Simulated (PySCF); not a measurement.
Gas-phase reaction: MgF + 2 H = MgH₂ + F

Energies from PySCF, thermal terms from the rigid-rotor harmonic-oscillator model, ideal gas at 1 bar. † marks an energy on the PBE0/def2-TZVP geometry and frequencies; other levels use their own. MP2 freezes the core. Open shells (unrestricted): MgF (multiplicity 2), H (multiplicity 2), F (multiplicity 2, electronic degeneracy 6); the rest are closed-shell singlets. Spin-orbit splitting is ignored; it lowers the true energy and changes the entropy of F. For Mg the outer core is correlated in a valence basis, which is rough. MgH₂: computed as isolated molecules; such fragments, hydroxides, amides, oligomers or adducts are transient or little studied in the gas. MP2 isn't extrapolated to the basis-set limit; its ΔH°(298 K) is 75.0 kJ in def2-SVP and 70.1 kJ in def2-TZVPP. The harmonic model lacks anharmonicity and excited electronic states, which grow with temperature; levels with a mode under 35 cm⁻¹ are left out.

```
level              ΔE electronic, kJ  ΔH°(298 K), kJ  ΔS°(298 K), J/K  ΔG°(1800 K), kJ
-----------------  -----------------  --------------  ---------------  ---------------
M06-2X/def2-TZVP†                  8              24              -96              208
MP2/def2-TZVPP†                   55              70              -96              254
PBE/def2-SVP                      40              55              -97              241
PBE/def2-TZVP†                    32              48              -96              232
PBE0/def2-TZVP                     8              23              -96              208
```
ΔH° is lowest at PBE0/def2-TZVP and highest at MP2/def2-TZVPP†. No reference value is set beside these.
